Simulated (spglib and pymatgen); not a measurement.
YbP$_{5}$: one structure

This cell was written in a non-standard basis with a shifted origin.

```xyz
24
Lattice="-2.5686 0.3174 -4.8802 11.6853 -13.5311 -2.2636 -3.9039 -2.1527 3.4008" Properties=species:S:1:pos:R:3 pbc="T T T"
P      0.7192    -4.8847    -2.1292
P      2.7258    -8.2522    -2.8462
P     -0.3090    -3.4560    -0.7877
P      0.5441    -8.3067    -2.4529
P      5.9346   -13.4053    -1.8564
P      3.4010   -10.9079    -3.2794
P     -0.3986    -6.6386    -1.4120
P     -1.4946     0.1296    -2.8824
P      5.9256    -8.5932    -3.4579
P      8.0273   -10.9628    -4.0422
P     -0.0985    -4.1289    -4.0519
P     -1.9300    -0.9658     0.4525
P      3.6263    -7.7592    -0.9637
P      3.9361   -10.9607    -1.1100
P     -3.2249    -1.2556    -2.8132
P      0.3960    -4.0097     1.2597
P      0.9579    -1.7623    -1.3757
P      2.1310    -8.6047     0.4398
P     -0.4368    -0.1141    -0.9495
P      8.5188   -10.7567    -1.8852
Yb    -0.1432    -7.0409     1.5434
Yb    -3.3012    -3.4084    -0.8531
Yb     6.3236    -9.2258    -0.6104
Yb     5.5457   -12.6096    -4.7160
```

Q: What is the symmetry of this crystal? Give space group, standard cell and sites.

A: Monoclinic, point group 2, Pearson symbol mP24; the primitive cell holds 24 atoms. Sites, in one of the equivalent choices of origin:

Space group P2₁ (No. 4); a = 5.524 Å, b = 16.653 Å, c = 5.607 Å, α = γ = 90.00°, β = 103.54°

```tsv
atom	site	symmetry	x	y	z
Yb	2a	1	0.1196	0.4909	0.0265
Yb	2a	1	0.5780	0.7626	0.0186
P	2a	1	0.1662	0.1712	0.2913
P	2a	1	0.7875	0.1354	0.2620
P	2a	1	0.7909	0.3206	0.4277
P	2a	1	0.1297	0.7585	0.2171
P	2a	1	0.2267	0.6352	0.3459
P	2a	1	0.2848	0.9372	0.4148
P	2a	1	0.3731	0.1279	0.6562
P	2a	1	0.3283	0.0037	0.7613
P	2a	1	0.3485	0.4059	0.6588
P	2a	1	0.1630	0.3369	0.3417
```

The structure is the DFT-relaxed one (GGA, GGA+U or r2SCAN) of Materials Project entry mp-571006. Analysis: spglib and pymatgen, 0.01 Å.
